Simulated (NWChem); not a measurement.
Isomers of C3H5FSi, each optimised at PBE0/def2-SVP with NWChem, gas phase unless a solvent is named. Flexible species stand in one conformer each, which need not be the lowest. Pople sets run with spherical d functions. Shieldings are non-relativistic GIAO values without spin-orbit effects.

A: C#C[SiH2]CF
B: FC1=CC[SiH2]1
C: C#C[C@@H](F)[SiH3]

**Question.** Rank them by 29Si shift against tetramethylsilane, B3LYP/6-31G* (ppm), lowest first.

**Answer.** A (-45.1), C (-28.9), B (-7.8)
